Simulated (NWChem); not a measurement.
C2H5FTe; SMILES CC[Te]F

```xyz
9

Te     0.2297    -0.5989     0.0463
F     -1.7005    -0.3644    -0.1390
C      0.6044     1.4510    -0.4966
C     -0.1895     2.4266     0.3483
H      0.3683     1.5391    -1.5667
H      1.6947     1.5745    -0.3834
H      0.1158     2.3907     1.4045
H     -1.2632     2.1934     0.2983
H     -0.0468     3.4566    -0.0181
```
Atoms are numbered in this order, from 1.

Program: NWChem. Medium grid unless said otherwise, to which SCAN and Minnesota functionals are sensitive. All runs use the structure optimised with PBE0/def2-SVP. def2 effective core potentials on Te; no spin-orbit coupling. Hybrids' shares of exact exchange are those that their runs print; pure functionals count as 0. The functionals differ in more than this share.

```
row                    share of exact exchange  orbital gap (eV)
---------------------  -----------------------  ----------------
PBE/def2-SVP                              0.00              2.01
OLYP/def2-SVP                             0.00              2.09
B3LYP/def2-SVP                            0.20              3.62
B97-2/def2-SVP                            0.21              3.78
MN15/def2-SVP                             0.44          withheld
Hartree-Fock/def2-SVP                     1.00             10.13
```

Fit a straight line of the last column on the one before it, predict the withheld value, and compare with the run.


1. Means of the 5 shown rows: x = 0.282, y = 4.326. Slope Σ(x − x̄)(y − ȳ)/Σ(x − x̄)² = 5.548/0.6865 = 8.082; intercept 2.047.
2. The shown rows scatter about the line by 0.036 (root mean square); the largest residual is -0.04, at B3LYP/def2-SVP.
3. At x = 0.44 (MN15/def2-SVP; inside the shown range) the line gives 5.60.
4. The run gives 5.23, -0.37 from the line, 10.4 times the scatter.
